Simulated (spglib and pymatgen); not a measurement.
Film: TiBe3, R-3m, hexagonal axes (No. 166), a = b = 4.4867 Å, c = 21.1767 Å, α = β = 90.00°, γ = 120.00°.

Substrate: Ge, Fd-3m, origin choice 1 (No. 227), a = b = c = 5.6749 Å, α = β = γ = 90.00°; face (001).

**Question.** How well do low-index faces of TiBe3 match Ge (001)? Give a small common cell within about 3 % in length and 1 % in angle.

**Answer.** One answer among several that fit: lattice matching after Zur and McGill, cells up to 250 Å², about 3 % in length and 1 % in angle, strain as put on the film; geometry alone, chemistry at the interface ignored.

```csv
film face,film meshes,substrate meshes,area (Å²),side 1 (Å),side 2 (Å),angle (°),strain 1 (%),strain 2 (%)
(001),14,15,241.5,12.04,20.06,90.0,+1.4,-2.4
(100),none,–,–,–,–,–,–,–
(110),none,–,–,–,–,–,–,–
(012),none,–,–,–,–,–,–,–
```

Ge: The structure is the DFT-relaxed one (GGA, GGA+U or r2SCAN) of Materials Project entry mp-32.

Structure: Materials Project mp-1103465, relaxed with DFT. By spglib and pymatgen, symprec 0.01 Å.
